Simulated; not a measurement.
**Sensitivity of a calculation on AlN (P6_3mc, 12 atoms in the cell) to its settings**

Space group P6₃mc (No. 186); a = 3.149 Å, b = 3.149 Å, c = 15.450 Å, α = 90.00°, β = 90.00°, γ = 120.00°

| atom | site | symmetry | x | y | z |
|---|---|---|---|---|---|
| Al | 2a | 3m. | 0.0000 | 0.0000 | 0.0000 |
| Al | 2b | 3m. | 0.3333 | 0.6667 | 0.3333 |
| Al | 2b | 3m. | 0.6667 | 0.3333 | 0.1665 |
| N | 2a | 3m. | 0.0000 | 0.0000 | 0.3746 |
| N | 2b | 3m. | 0.3333 | 0.6667 | 0.2078 |
| N | 2b | 3m. | 0.6667 | 0.3333 | 0.0415 |

Base run A: LDA (PW92), PAW files made with PBE, self-consistent single point.

Its settings: basis.ecutwfc = 420 eV; kpoints.mp_grid.grid = 10 10 2; hamiltonian.xc = lda; hamiltonian.pseudopotentials = {kind: paw} (the program's default PAW files); scf.occupations.method = methfessel_paxton; scf.occupations.width = 0.272 eV.

The starting cell was generated: these elements placed on a structure prototype, without a prior relaxation; it need not be a known phase or ordering of this composition. In the base run, with a pressure of about -14 GPa the cell is away from its equilibrium volume at this level. The program's pressure includes its estimate of the finite-basis (Pulay) stress.

ΔF is the free energy per atom less that of run A. A dash stands where there is no value to compare (another energy zero or no entropy term, no result, no spin, no clean gap, or a mesh too coarse for one). 

Runs E sample the zone with one or two k-points, far too few for so small a cell.

Runs:
- B: scf.convergence.dr2_threshold: default (1e-07 eV) → 1e-06 eV
- C: scf.occupations.method: methfessel_paxton → fermi_dirac; scf.occupations.width: 0.272 eV → 0.3 eV
- D: 2 x 1 x 1 supercell, mesh divided to match; kpoints.mp_grid.grid: 10 10 2 → 5 10 2
- E: kpoints.mp_grid.grid: 10 10 2 → 1 1 1
- F: scf.mixing.algorithm: default (the program chose MSR1) → anderson; scf.mixing.beta: default → 0.05

| run | ΔF (meV/atom) | pressure (GPa) | largest force (eV/Å) | gap on the mesh (eV) | k-points | valence electrons |
|---|---|---|---|---|---|---|
| A | 0.00 | -14.03 | 0.135 | 3.696 | 28 | 48 |
| B | 0.00 | -14.03 | 0.135 | 3.696 | 28 | 48 |
| C | -0.07 | -14.02 | 0.134 | 3.696 | 28 | 48 |
| D | 0.00 | -14.03 | 0.135 | 3.696 | 36 | 96 |
| E | 2748.4 | -1.72 | 2.240 | – | 1 | 48 |
| F | 0.00 | -14.03 | 0.135 | 3.696 | 28 | 48 |

Run E against A: The free energy goes up by 2.75 eV/atom, the pressure goes from -14.03 to -1.72 GPa and the largest force goes from 0.135 to 2.240 eV/Å.

Run D against A: The free energy is nearly the same (within 1 meV/atom), the pressure stays at -14.03 GPa, the largest force stays at 0.135 eV/Å and the gap on the mesh stays at 3.696 eV.

Keys are those of the program.
